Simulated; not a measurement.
Input file for C2H6As, SMILES C[As]C, multiplicity 2, PBE0/def2-SVPD. Coordinates come from a B3LYP-D3(BJ)/def2-SVP optimisation. The isomer is the one that the SMILES or the coordinates give; other isomers of the formula were not compared.

Input for the program:
```yaml
crystal:
  periodic: [false, false, false]
  atoms:
    - {symbol: C, position_ang: [1.47088130, 0.00000000, 0.83180036]}
    - {symbol: As, position_ang: [0.00000000, -0.00000000, -0.50027303]}
    - {symbol: C, position_ang: [-1.47088130, -0.00000000, 0.83180036]}
    - {symbol: H, position_ang: [1.40668679, -0.89355444, 1.47375778]}
    - {symbol: H, position_ang: [2.44212655, -0.00000001, 0.31618735]}
    - {symbol: H, position_ang: [1.40668679, 0.89355444, 1.47375778]}
    - {symbol: H, position_ang: [-1.40668680, -0.89355444, 1.47375778]}
    - {symbol: H, position_ang: [-2.44212655, 0.00000001, 0.31618735]}
    - {symbol: H, position_ang: [-1.40668679, 0.89355444, 1.47375778]}
basis:
  gaussian:
    orbitals: def2-SVPD
hamiltonian:
  xc: {name: PBE0}
magnetization: {spin_polarized: true, initial_magnetization: 1}
```

Program output:

```
WARN dft: RAYON_NUM_THREADS=1 ignored (pool sized by the plan → 1); use --threads N
Functional definition: PBE0
integrals: 0.06 GiB planned
1152 factors; their error is unknown
mean field: 0.67 GiB planned
mean field evaluation 1: about -62986.1929 eV, gradient 3.9e1 eV
mean field evaluation 2: about -62981.1211 eV, gradient 4.7e1 eV
mean field evaluation 4: about -62993.3420 eV, gradient 1.1e0 eV
mean field evaluation 8: about -62993.5792 eV, gradient 1.2e-1 eV
mean field evaluation 16: about -62993.5793 eV, gradient 1.1e-4 eV
mean field -62993.57931621 eV, -2314.9713412892 hartree, gradient 1.4e-5 eV, S^2 0.754950; 0 other end points of the search recorded, 0 dependent functions left out
reference -62993.57934560 eV, -2314.9713423692 hartree; 26, 25 occupied and 100, 101 virtual orbitals, 1152 factors
Total energy: -62993.57934560 eV, -2314.9713423692 hartree
```

Self-consistency was reached.

Cost: around 5 core-seconds (rough).
